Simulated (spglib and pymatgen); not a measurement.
**Sm2MgPd2 structure problem**

A powder of Sm2MgPd2 is tetragonal.

Simulated powder pattern, Cu Kα, λ = 1.54184 Å (kinematic, ideal powder, no thermal factors, no anomalous dispersion; the 18 strongest lines at most, above 1 %, up to 2θ = 90°):

```json
[
 {"2θ (°)": "16.17", "I/Imax (%)": "24"},
 {"2θ (°)": "22.95", "I/Imax (%)": "11"},
 {"2θ (°)": "32.70", "I/Imax (%)": "12"},
 {"2θ (°)": "34.74", "I/Imax (%)": "100"},
 {"2θ (°)": "36.67", "I/Imax (%)": "24"},
 {"2θ (°)": "42.04", "I/Imax (%)": "5.0"},
 {"2θ (°)": "46.89", "I/Imax (%)": "7.2"},
 {"2θ (°)": "46.95", "I/Imax (%)": "11"},
 {"2θ (°)": "48.43", "I/Imax (%)": "6.5"},
 {"2θ (°)": "49.93", "I/Imax (%)": "9.8"},
 {"2θ (°)": "54.25", "I/Imax (%)": "13"},
 {"2θ (°)": "61.01", "I/Imax (%)": "10"},
 {"2θ (°)": "68.53", "I/Imax (%)": "4.4"},
 {"2θ (°)": "69.71", "I/Imax (%)": "12"},
 {"2θ (°)": "69.75", "I/Imax (%)": "4.3"},
 {"2θ (°)": "70.95", "I/Imax (%)": "6.7"},
 {"2θ (°)": "75.65", "I/Imax (%)": "4.5"},
 {"2θ (°)": "79.23", "I/Imax (%)": "8.8"}
]
```

Problem. Index the lines and give the lattice centring and cell parameters.

Solution. Centring P, a = b = 7.7500 Å, c = 3.8703 Å, α = β = γ = 90.00°. Lines: 16.17° (110), 22.95° (200), 32.70° (201), 34.74° (211), 36.67° (310), 42.04° (320), 46.89° (400), 46.95° (002), 48.43° (410), 49.93° (330), 54.25° (411), 61.01° (312), 68.53° (402), 69.71° (521), 69.75° (412), 70.95° (332), 75.65° (531), 79.23° (213). The structure behind the pattern has space group P4/mbm (No. 127); the lines alone need not fix it.

Coordinates from mp-1207144 of the Materials Project (computed, not measured). Analysis: spglib and pymatgen, 0.01 Å.
